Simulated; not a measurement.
Worked example: relaxation of cell and atoms of TiO2 (P4_2/mnm, 6 atoms in the cell).

Method of the run: PBE, PAW files (plane waves).

The change in words: atoms on their sites; basis.ecutwfc: 420 eV → 355 eV; relax: default → cell and atoms. Reference geometry:
```xyz
6
Lattice="4.5762 0.0000 0.0000 0.0000 4.5762 0.0000 0.0000 0.0000 2.9511" Properties=species:S:1:pos:R:3 pbc="T T T"
Ti     0.0000     0.0000     0.0500
Ti     2.2881     2.2881     1.4756
O      1.3958     1.3958     0.0000
O      3.6839     0.8924     1.4756
O      0.8924     3.6839     1.4756
O      3.1805     3.1805     0.0000
```

Reference input (self-consistent single point, DFT, PBE, plane waves, PAW files): basis.ecutwfc = 420 eV; kpoints.mp_grid.grid = 5 5 7; hamiltonian.xc = pbe; hamiltonian.pseudopotentials = {kind: paw} (the program's default PAW files); scf.occupations.method = fermi_dirac; scf.occupations.width = 0.05 eV. This run's input differs from it in these lines:

Input for the program:
```diff
@@ -7,3 +7,3 @@
   atoms:
-    - { symbol: Ti, position: [0.000000, 0.000000, 0.016943] }
+    - { symbol: Ti, position: [0.000000, 0.000000, 0.000000] }
     - { symbol: Ti, position: [0.500000, 0.500000, 0.500000] }
@@ -14,3 +14,3 @@
 basis:
-  ecutwfc: 420.0
+  ecutwfc: 355.0
 kpoints:
@@ -22,2 +22,4 @@
   occupations: { method: fermi_dirac, width: 0.05 }
+relax:
+  cell: {}
 output:
```

Output (repeated stretches shortened):

```
   [... SCF lines of the steps left out ...]
relax step   1: F+E_penalty+E_count = -7277.07981748 eV  Δ(F+E_penalty+E_count) = +0.000e0 eV  max|allowed force component| = 1.005e-1 eV/Å  Δτ_max = 0.0000 Å  P = +7.669 GPa  Ω = 61.802 Å³  (8 SCF iters, dr2 threshold 1.00e-7 eV, accepted)
relax step   2: F+E_penalty+E_count = -7277.07743195 eV  Δ(F+E_penalty+E_count) = +2.386e-3 eV  max|allowed force component| = 2.766e-2 eV/Å  Δτ_max = 0.0036 Å  P = +1.319 GPa  Ω = 63.207 Å³  energy of the carried Pulay correction = -4.204e-2 eV  (6 [...]
   [... lines left out ...]
relax step  10: F+E_penalty+E_count = -7277.13031763 eV  Δ(F+E_penalty+E_count) = +9.129e-4 eV  max|allowed force component| = 6.963e-5 eV/Å  Δτ_max = 0.0000 Å  P = +0.002 GPa  Ω = 63.920 Å³  energy of the carried Pulay correction = -9.322e-4 eV  (4 [...]
relax step  11: F+E_penalty+E_count = -7277.13187028 eV  Δ(F+E_penalty+E_count) = -1.553e-3 eV  max|allowed force component| = 4.910e-5 eV/Å  Δτ_max = 0.0000 Å  P = +0.004 GPa  Ω = 63.920 Å³  stress off target by 1.08e-2 GPa  SCF on the basis [...]
basis re-selected at this cell: Δ(F+E_penalty+E_count) = -1.553e-3 eV, ΔP = +0.003 GPa vs the last step
the relaxation is at rest under the 16 symmetry operations that the run kept from its start: a minimum is not shown …
Free energy (F): -7277.131870 eV
Internal energy: -7277.131870 eV  (E = F + TS)
E sigma→0 (E₀):  -7277.131870 eV
Fermi energy:    9.577874 eV
--- Forces (eV/Å), atoms counted from 1 ---
  atom   1  Ti    -0.00000000    -0.00000000     0.00000000
  atom   2  Ti     0.00000000     0.00000000     0.00000000
   [... lines left out ...]
  cell:  # Å, volume = 63.9196 Å³
   [... lines left out ...]
    - { symbol: Ti, position: [0.5, 0.5, 0.49999999999999994] }
    - { symbol: O, position: [0.3051902717028848, 0.3051902717028848, 0.0] }
    - { symbol: O, position: [0.8051902717028849, 0.19480972829711518, 0.49999999999999994] }
    - { symbol: O, position: [0.19480972829711518, 0.8051902717028849, 0.49999999999999994] }
    - { symbol: O, position: [0.6948097282971151, 0.6948097282971151, 0.0] }
```

The run converged. 

Summary of the result:
- Free energy E − TS (on the zero of these files): -7277.1319 eV
- Top of the valence band (on the code's own zero): 8.67 eV
- Gap on the k-point mesh: 1.87 eV
- Pressure: 0.00 GPa
- Final cell: a = b = 4.6440 Å, c = 2.9638 Å, α = β = γ = 90.00°
- Final volume per atom: 10.65 Å³
- Relaxation steps: 11

The starting cell has typed, rounded lattice constants, without a prior relaxation at this level. Its lattice was rescaled by up to half a per cent. The relaxation keeps the symmetry of its start, so its end need not be a minimum. The program's pressure includes its estimate of the finite-basis (Pulay) stress. Without the estimate this run gives -4.65 GPa. The cutoff lies below the one recommended for these files.
